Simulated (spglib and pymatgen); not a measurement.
**Zr₂Al₃ in Fdd2**

Space group Fdd2 (No. 43); a = 9.5809 Å, b = 13.9346 Å, c = 5.5653 Å, α = β = γ = 90.00°

```tsv
atom	site	symmetry	x	y	z
Zr	16b	1	0.1812	0.0527	0.2562
Al	8a	..2	0.2500	0.2500	0.1154
Al	16b	1	0.1810	0.1344	0.7486
```

List all atoms of the conventional cell.

40 atoms, in fractional coordinates:

```
atom       x       y       z
----  ------  ------  ------
Zr    0.0688  0.3027  0.5062
Zr    0.0688  0.8027  0.0062
Zr    0.1812  0.0527  0.2562
Zr    0.1812  0.5527  0.7562
Zr    0.3188  0.4473  0.2562
Zr    0.3188  0.9473  0.7562
Zr    0.4312  0.1973  0.5062
Zr    0.4312  0.6973  0.0062
Zr    0.5688  0.3027  0.0062
Zr    0.5688  0.8027  0.5062
Zr    0.6812  0.0527  0.7562
Zr    0.6812  0.5527  0.2562
Zr    0.8188  0.4473  0.7562
Zr    0.8188  0.9473  0.2562
Zr    0.9312  0.1973  0.0062
Zr    0.9312  0.6973  0.5062
Al    0.0000  0.0000  0.8654
Al    0.0000  0.5000  0.3654
Al    0.2500  0.2500  0.1154
Al    0.2500  0.7500  0.6154
Al    0.5000  0.0000  0.3654
Al    0.5000  0.5000  0.8654
Al    0.7500  0.2500  0.6154
Al    0.7500  0.7500  0.1154
Al    0.0690  0.3844  0.9986
Al    0.0690  0.8844  0.4986
Al    0.1810  0.1344  0.7486
Al    0.1810  0.6344  0.2486
Al    0.3190  0.3656  0.7486
Al    0.3190  0.8656  0.2486
Al    0.4310  0.1156  0.9986
Al    0.4310  0.6156  0.4986
Al    0.5690  0.3844  0.4986
Al    0.5690  0.8844  0.9986
Al    0.6810  0.1344  0.2486
Al    0.6810  0.6344  0.7486
Al    0.8190  0.3656  0.2486
Al    0.8190  0.8656  0.7486
Al    0.9310  0.1156  0.4986
Al    0.9310  0.6156  0.9986
```

Structure: Materials Project mp-1482, relaxed with DFT. (spglib and pymatgen; tolerance 0.01 Å.)
